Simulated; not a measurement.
Band structure of CoIr (P1, 2 atoms in the cell).

```xyz
2
Lattice="1.3242 0.7645 4.1648 -1.3242 0.7645 4.1648 0.0000 -1.5291 4.1648" Properties=species:S:1:pos:R:3 pbc="T T T"
Co     0.0218     0.0343    -0.0370
Ir    -0.0218    -0.0343     6.2841
```
Moments meant for the start (each program seeds them in its own way; μB, in the order of the atoms Co Ir): 3.0 0.0.

Method: LDA (PW92), PAW files made with PBE (plane waves).

Settings: kpoints.mp_grid.grid = 7 7 7; hamiltonian.xc = lda; hamiltonian.pseudopotentials = {kind: paw} (an earlier, softer set of the program's PAW files); magnetization.spin_polarized = true; scf.occupations.method = fermi_dirac; scf.occupations.width = 0.1 eV; kpoints.band_path.path = [[0.0, 0.0, 0.0], [0.5, 0.0, 0.0], [0.5, 0.18913225, -0.18913225]]; kpoints.band_path.npoints = 8.

The starting cell comes from a database of computed structures (which also holds hypothetical and non-ambient phases and stackings), without a prior relaxation at this level. Its atoms were displaced at random from the sites of space group no. 166. Spin-orbit coupling is off. With one magnetic atom in the cell only a parallel order is possible.

Levels in eV from the Fermi level, bands 14 to 21 of the first spin channel:
```json
[
 {"point": "Γ", "14": "-2.61", "15": "-2.46", "16": "-1.17", "17": "-1.14", "18": "0.02", "19": "0.58", "20": "0.62", "21": "7.58"},
 {"point": "L", "14": "-2.47", "15": "-1.81", "16": "-1.37", "17": "-0.61", "18": "1.73", "19": "2.04", "20": "4.71", "21": "7.43"},
 {"point": "B1", "14": "-2.42", "15": "-1.52", "16": "-1.19", "17": "-0.42", "18": "0.37", "19": "4.78", "20": "5.38", "21": "7.29"}
]
```

Bands cross the Fermi level along this path, so the cell is metallic at this level.

The net moment of the cell came out as 1.23 μB.

Keys are those of the program.
